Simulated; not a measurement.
# LaAl3Cu with a Al vacancy: spectral function in the small cell's zone, part 3 of 4

Aim: the bands of LaAl3Cu with a Al vacancy unfolded onto the small cell's zone, to see what the defect does to them. Spin–orbit coupling is left out of the bands unless a step names it.

DFT, PBEsol+U, plane-wave PAW, default files, scalar-relativistic.

So far: The host crystal; Relaxation; Unfolding onto the small cell.

## (4) Unfolding onto the small cell (continued)

The intensity has structure finer than the step of the table below, so its rows give means over 0.5 eV, whole bins alone (the curve runs from -18.2 to 1.38 eV). Peaks (eV: height): Cu L-alpha -3.23: 99.8; Al K-beta -1.02: 99.8; Al K-beta, E along x -0.93: 93.1; Al K-beta, E along y -1.02: 91.0; Al K-beta, E along z -1.02: 116.

Shapes are the site's partial DOS without matrix elements, which overweights lines from ligand s bands. The intensity by emission energy less the core level's binding energy, zero at the Fermi level; means over each step; values in % of the unpolarised maximum:

```
emission energy less the core level's binding energy (eV)  Cu L-alpha  Al K-beta  Al K-beta, E along x  Al K-beta, E along y  Al K-beta, E along z  Al L2,3
                                                    -17.5      0.0995       1.49                  1.35                  1.43                  1.70    0.553
                                                    -17.0       0.120       3.50                  3.13                  3.32                  4.05     1.70
                                                    -16.5       0.153       7.51                  6.80                  7.18                  8.55     5.78
                                                    -16.0       0.160       6.42                  6.02                  6.29                  6.96     3.86
                                                    -15.5       0.143       2.72                  2.58                  2.69                  2.88     1.00
                                                    -15.0       0.141       1.31                  1.24                  1.30                  1.39    0.474
                                                    -14.5       0.148      0.838                 0.799                 0.834                 0.880    0.342
                                                    -14.0       0.160      0.648                 0.623                 0.651                 0.668    0.304
                                                    -13.5       0.174      0.567                 0.552                 0.576                 0.574    0.302
                                                    -13.0       0.192      0.541                 0.532                 0.555                 0.536    0.322
                                                    -12.5       0.213      0.549                 0.545                 0.569                 0.533    0.361
                                                    -12.0       0.238      0.584                 0.584                 0.610                 0.555    0.421
                                                    -11.5       0.268      0.645                 0.652                 0.681                 0.602    0.510
                                                    -11.0       0.304      0.740                 0.754                 0.788                 0.676    0.643
                                                    -10.5       0.349      0.883                 0.908                 0.949                 0.790    0.854
                                                    -10.0       0.404       1.11                  1.15                  1.20                 0.973     1.23
                                                     -9.5       0.475       1.52                  1.59                  1.65                  1.31     2.06
                                                     -9.0       0.570       2.48                  2.60                  2.69                  2.16     5.86
                                                     -8.5       0.704       5.08                  5.33                  5.48                  4.42     26.9
                                                     -8.0       0.900       9.12                  10.0                  10.3                  7.02     47.4
                                                     -7.5        1.19       13.7                  15.9                  16.3                  8.92     67.7
                                                     -7.0        1.61       17.0                  20.8                  20.9                  9.29     71.9
                                                     -6.5        2.21       19.7                  23.5                  25.9                  9.68     75.6
                                                     -6.0        3.16       22.6                  24.1                  30.3                  13.4     71.3
                                                     -5.5        4.86       26.8                  27.2                  30.9                  22.5     83.0
                                                     -5.0        8.04       27.5                  25.7                  28.9                  27.7     85.3
                                                     -4.5        15.7       28.9                  26.2                  28.6                  31.8     84.9
                                                     -4.0        36.4       36.5                  33.7                  34.4                  41.4     86.1
                                                     -3.5        80.6       47.3                  45.1                  45.1                  51.8     37.2
                                                     -3.0        87.2       47.5                  42.6                  44.2                  55.6     38.3
                                                     -2.5        42.0       49.0                  44.3                  44.3                  58.4     50.1
                                                     -2.0        18.2       61.0                  56.7                  55.8                  70.5     43.8
                                                     -1.5        10.3       82.2                  75.0                  75.8                  95.8     39.9
                                                     -1.0        7.06       97.6                  90.6                  88.4                   113     35.8
                                                     -0.5        4.96       80.5                  76.9                  69.1                  94.7     27.6
                                                      0.0        3.03       39.3                  37.5                  33.2                  45.3     11.1
                                                      0.5        1.72       11.3                  10.6                  9.69                  12.8    0.627
                                                      1.0        1.19       5.06                  4.77                  4.46                  5.81    0.385
```

Shapes are the site's partial DOS without matrix elements, which overweights lines from ligand s bands. Emission peaks, by row:

```
                line  energy (eV)  height (%)
          Cu L-alpha         -3.2         100
           Al K-beta        -16.3       8.612
           Al K-beta        -5.25       28.29
           Al K-beta        -3.35       50.12
           Al K-beta           -1         100
Al K-beta, E along x        -16.3       7.899
Al K-beta, E along x         -6.6       23.78
Al K-beta, E along x        -5.35       27.94
Al K-beta, E along x         -3.4       47.69
Al K-beta, E along x        -0.95       93.17
Al K-beta, E along y        -16.3       8.306
Al K-beta, E along y        -3.35       47.69
Al K-beta, E along y           -1       91.03
Al K-beta, E along z       -16.35        9.69
Al K-beta, E along z        -3.15        55.9
Al K-beta, E along z           -1         116
             Al L2,3       -16.35       7.133
             Al L2,3         -7.4       73.74
             Al L2,3         -6.7       81.57
             Al L2,3        -6.05       72.08
             Al L2,3         -5.2       94.63
             Al L2,3         -4.2         100
             Al L2,3        -2.55       52.47
```

Recipe: projected DOS times atomic cross section and asymmetry factor (unpolarised light, 90° from the beam), occupied states only, Fermi edge at 77 K, a Lorentzian width of 0.1 eV growing by 0.03 eV per eV of binding energy, and a resolution of 0.45 eV. Curves are cut 10 eV under the photon energy, above any shell that the free atom's threshold puts out of reach, or at the lower edge of the window: 11.2 eV at 21.2 eV, 18.2 eV at 40.8 eV, 18.2 eV at 1486.7 eV, 18.2 eV at 2984.3 eV and 18.2 eV at 5950 eV. A star in tables and legends marks shells that hold the states left over by the projection (0.6 % of the filled ones), a stand-in for orbitals that the files don't project on. Matrix elements of the solid and inelastic losses aren't modelled, nor non-dipole terms, which matter above 3 keV.

How the area divides among the shells (%):

```
shell  21.2 eV  40.8 eV  1486.7 eV  2984.3 eV  5950 eV
Al 3s      3.2      3.4        5.1        5.3      4.7
Al 3p      2.1      4.5        1.1        0.6      0.3
Cu 4s      0.1      0.2        1.1        1.5      1.9
Cu 3d     39.4     56.6       36.1       14.8      5.0
La 5p      0.0     25.5       47.6       69.7     82.3
La 5d     54.7      9.3        8.2        7.2      4.6
```

Cross sections used, in Mb an electron:

```
shell  21.2 eV  40.8 eV  1486.7 eV  2984.3 eV  5950 eV
Al 3s     0.15     0.15     3.5e-4     6.3e-5   1.0e-5
Al 3p    0.070     0.10     4.0e-5     3.8e-6   3.1e-7
Cu 4s    0.027    0.035     2.8e-4     7.0e-5   1.5e-5
Cu 3d     0.80     1.00     8.0e-4     6.0e-5   3.7e-6
La 5p        -     0.55     0.0016     4.0e-4   8.5e-5
La 5d      3.4     0.48     6.5e-4     1.0e-4   1.2e-5
```

The largest force component on a free atom is 0.025 eV/Å, so the atoms are at rest for these settings too. At the Fermi level the DOS is 7.69 states/eV a cell, and on the broadened curves La 5d holds 43 % of the total there.

## (5) Other settings

This step: DFT, PBEsol+U, plane-wave PAW, default files, scalar-relativistic; changed: scf.convergence.dr2_threshold = 1e-06, scf.n_extra_bands = 1, hamiltonian.hubbard = {"sites": [{"species": "Cu", "l": "d", "u_eff": 6.0}], "double_counting": "fll"}.

Some settings are changed to see whether the read-outs move.

input.yaml

```yaml
crystal:
  lattice:
    - [4.2798539, -4.2798539, 0.0]
    - [-6.41978085, -2.13992695, 5.33419121]
    - [-2.13992695, -6.41978085, -5.33419121]
  atoms:
    - { symbol: La, position: [0.5101378838, 0.7567913096, 0.7367500458] }
    - { symbol: La, position: [1.0036826534, 0.4958701715, 0.5086256621] }
    - { symbol: La, position: [0.483561856, 0.2413743379, 0.2541298285] }
    - { symbol: La, position: [1.00990338, 1.0132499542, -0.0067913096] }
    - { symbol: Cu, position: [0.1136680322, 0.3735320435, 0.1349392055] }
    - { symbol: Cu, position: [0.6377112788, 0.14408362, 0.8662248389] }
    - { symbol: Cu, position: [0.1401475023, 0.8837751611, 0.60591638] }
    - { symbol: Cu, position: [0.6249248058, 0.6150607945, 0.3764679565] }
    - { symbol: Al, position: [0.4946571633, 0.8598390537, 0.3649625103] }
    - { symbol: Al, position: [0.9964298985, 0.6214298985, 0.1285701015] }
    - { symbol: Al, position: [0.5002193801, 0.3850374897, 0.8901609463] }
    - { symbol: Al, position: [0.9955418812, 0.1205418812, 0.6294581188] }
    - { symbol: Al, position: [0.999858681, 0.8653534611, 0.3655105132] }
    - { symbol: Al, position: [0.4961485426, 0.6211485426, 0.1288514574] }
    - { symbol: Al, position: [0.9999842669, 0.3844894868, 0.8846465389] }
    - { symbol: Al, position: [0.869166273, 0.1379580812, 0.3671691723] }
    - { symbol: Al, position: [0.4096133909, 0.9052143324, 0.0831248972] }
    - { symbol: Al, position: [0.9124760443, 0.6668751028, 0.8447856676] }
    - { symbol: Al, position: [0.401622636, 0.3828308277, 0.6120419188] }
kpoints:
  mp_grid: { grid: [6, 6, 6] }
scf:
  occupations: { method: fermi_dirac, width: 0.05 }
  n_extra_bands: 1
  convergence: { dr2_threshold: 1.0e-06 }
hamiltonian:
  xc: pbesol
  pseudopotentials: { kind: paw }
  hubbard: { sites: [{ species: Cu, l: d, u_eff: 6.0 }], double_counting: fll }
output:
  forces: true
  stress: true
  eigenstates:
    kpoints:
      - [0.0, 0.0, 0.0]
      - [0.0, -0.16666667, -0.16666667]
      - [0.0, -0.33333333, -0.33333333]
      - [0.0, -0.5, -0.5]
      - [0.0, 0.33333333, 0.33333333]
      - [0.0, 0.16666667, 0.16666667]
      # [... 11 more points ...]
      - [0.3146475, 0.02802875, 0.34267625]
      - [0.41953, -0.129295, 0.290235]
    e_range: [-9.0, 4.0]
    unfold: { supercell_matrix: [[-1, 1, 0], [0, -1, -2], [-2, -1, -2]] }
```

Run with:

```
> dft run input.yaml --threads 4 --pin off --max-ram 12288MiB --backend cpu --events-out ev --progress --plain --runs-dir out
```

Numbers of over 12 decimals in the logs are rounded to 6 here.

Log:

```text
Warning: scf.convergence.dr2_threshold = 1e-6 eV is looser than this run's default, which is 1e-7 eV or tighter. The error in the forces grows as the threshold's square root, so leave the key out unless less accurate forces are enough
Warning: output.stress: scf.convergence.dr2_threshold = 1e-6 eV is looser than the 1.9e-9 eV advised for a printed stress (1e-10 eV for each atom of the cell: 19). What an SCF threshold leaves in a stress goes as its square root, and in the free energy as the threshold itself, and one threshold admits the most on a small cell: [figures from the program's tests cut] Set scf.convergence.dr2_threshold to 1.9e-9 eV or tighter. The threshold is an SCF's pass mark: one that does not reach it within its budget of iterations ends unconverged, or closes short of it on a stop that the run arms, and scf.convergence.dr2_threshold's page says what that costs each kind of run
[...]
Crystal: 19 atoms, lattice volume = 390.829 Å³
Basis set: ecut = 420 eV, 7623 PW (Γ), exchange–correlation on 90×120×120 points (8 copies of the dense FFT grid, shifted against one another)
Bands: 78, of which v1, the nominal top of the filled ones, is band 77 counted from 1 (76 counted from 0)
Symmetry: 2 space group operations
[...]
k-points: 68 of 216 (time reversal used)
[...]
SCF iter   1: F=—  HF=-56804.913871 eV  |F-HF|=—  |Δ(HF+E_count)|=         —  Δρ=3.68e-1  dr2=4.80e2  ethr=3.10e-3  ⟨swp⟩=8.6  Hψ=25013  notcnv=0
[...]
SCF iter  13: F=-56774.424816 eV  HF=-56774.424816 eV  |F-HF|=3.71e-7  |Δ(HF+E_count)|=   9.04e-9  Δρ=1.13e-5  dr2=4.42e-7  ethr=6.54e-10  ⟨swp⟩=8.2  Hψ=27827  notcnv=0
SCF 1 converged in 13 iterations: F = -56774.424816 eV  dr2 = 4.42e-7
[...]
SCF converged after 13 iterations
Free energy (F): -56774.424816 eV
[...]
Internal energy: -56774.360983 eV  (E = F + TS)
E sigma→0 (E₀):  -56774.392900 eV
Entropy (-TS):   -0.063833 eV (-3.360 meV/atom)
Fermi energy:    9.176627 eV
[...]
--- Forces (eV/Å), atoms counted from 1 ---
  atom   1  La     0.01934360    -0.01065009    -0.02972711
  atom   2  La    -0.00302958    -0.02643405    -0.06693165
  atom   3  La     0.00302958     0.02643405    -0.06693165
  atom   4  La    -0.01934360     0.01065009    -0.02972711
  atom   5  Cu    -0.00067576     0.00052634    -0.03556664
  atom   6  Cu    -0.00582546     0.02350575    -0.00474523
  atom   7  Cu     0.00582546    -0.02350575    -0.00474523
  atom   8  Cu     0.00067576    -0.00052634    -0.03556664
  atom   9  Al     0.01702456     0.03830360     0.08575221
  atom  10  Al     0.00000000     0.00000000     0.09705186
  atom  11  Al    -0.01702456    -0.03830360     0.08575221
  atom  12  Al    -0.00000000     0.00000000     0.09913817
  atom  13  Al     0.01042876     0.00611295     0.09528775
  atom  14  Al     0.00000000    -0.00000000     0.09444706
  atom  15  Al    -0.01042876    -0.00611295     0.09528775
  atom  16  Al     0.02575861    -0.01248909    -0.05558272
  atom  17  Al     0.00900510     0.01254912    -0.13376666
  atom  18  Al    -0.00900510    -0.01254912    -0.13376666
  atom  19  Al    -0.02575861     0.01248909    -0.05558272
  max |Σ_I F_I| component: 7.70e-5 eV/Å
--- Stress (GPa, compression-positive) ---
       -0.780253       0.281944       0.000000
        0.281944      -0.439341      -0.000000
        0.000000      -0.000000      -2.869212
  P = ⅓ Tr σ = -1.3629 GPa (-13.629 kbar)
--- Band table (eV; the first three rows and the last of 68) ---
  k-point 0: bands = [... 73 lower, 8.6438, 8.9504, 9.2591, 9.3672, 9.6215]
  k-point 1: bands = [... 73 lower, 8.6108, 8.7687, 8.9845, 9.2410, 9.6690]
  k-point 2: bands = [... 73 lower, 8.4884, 8.6245, 8.8256, 9.0327, 9.6977]
  k-point 67: bands = [... 73 lower, 8.6539, 8.8672, 8.8686, 9.3812, 9.4859]
Occupation matrices written to <dir>
```

Elapsed: 68 s, on 4 threads of Intel Xeon 6975P-C (Granite Rapids), shared host; peak memory 4 GiB; 4.5 min of CPU time.

This step gave:

```yaml
free_energy: -56774.4248 eV
energy_at_zero_smearing: -56774.3929 eV
smearing_term_ts: 0.06383 eV
fermi_energy: 9.177 eV
pressure: -1.363 GPa
```

[end of part 3 of 4]

[Logs are printed without paths, hosts, clocks, repeated set-up lines and the standing remarks that a program may print on its own settings, such as how far it seeks lower states.]

[Hosts, paths, dates, database ids (printed as entryN), source tags and the programs' standing remarks are cut or masked in the printed files.]

[Maps of the electrostatic potential energy from the program leave out the sawtooth potential of an applied field or a dipole correction, so their vacuum need not be flat; work functions include it.]
